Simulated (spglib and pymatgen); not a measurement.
## Ca₄Si₃Pd₄: a form to analyse

The cell below is in an arbitrary setting: basis, origin, orientation and order of atoms are not standard.

```
Ca4Si3Pd4
1.0
   -6.45352     3.24409    -2.98881
   -2.32142    -3.84048     9.84622
   -0.13147     1.33668    10.73696
Ca Pd Si
8 8 6
Cartesian
 -6.84085   1.50511   5.79771
 -5.90001  -0.86731   8.47563
 -3.17701   0.30208  13.16700
 -6.95068   0.63118  11.45014
 -3.03069   1.26226   7.52941
 -3.68842   2.09924   4.28184
 -1.03022   1.39486  10.63832
 -1.04506  -0.90200   5.53896
 -4.67761  -1.81455  11.39730
 -5.88639   1.32954  14.25717
 -4.34864   1.36933  10.26598
 -6.18063   2.23503  -0.18643
 -7.09577  -0.22899  16.40557
 -1.71957  -1.66567  11.51729
 -3.25482  -1.69955  15.50949
 -3.14236  -1.78067   7.40510
 -8.35863   0.76044  14.48079
 -3.21628  -2.75644  13.15568
 -4.49207  -0.99657   5.44499
 -4.70445   1.32824   1.57799
 -5.82482   2.27612   8.50156
 -3.18089  -0.72378   9.75891
```

Question: Determine the space group and list the independent atoms.

Answer: Monoclinic, point group 2/m, Pearson symbol mS44; the primitive cell holds 22 atoms. Sites, in one of the equivalent choices of origin:

Space group C2/c (No. 15); a = 20.879 Å, b = 5.691 Å, c = 7.817 Å, α = 90.00°, β = 109.25°, γ = 90.00°

```json
[
 {"atom": "Ca", "site": "8f", "symmetry": "1", "x": "0.0677", "y": "0.1332", "z": "0.6733"},
 {"atom": "Ca", "site": "8f", "symmetry": "1", "x": "0.1696", "y": "0.3751", "z": "0.4067"},
 {"atom": "Si", "site": "8f", "symmetry": "1", "x": "0.1721", "y": "0.1331", "z": "0.0665"},
 {"atom": "Si", "site": "4e", "symmetry": "2", "x": "0.0000", "y": "0.3839", "z": "0.2500"},
 {"atom": "Pd", "site": "8f", "symmetry": "1", "x": "0.0616", "y": "0.3641", "z": "0.0242"},
 {"atom": "Pd", "site": "8f", "symmetry": "1", "x": "0.2781", "y": "0.3635", "z": "0.1800"}
]
```

The structure is the DFT-relaxed one (GGA, GGA+U or r2SCAN) of Materials Project entry mp-17185. Worked out with spglib and pymatgen to 0.01 Å.
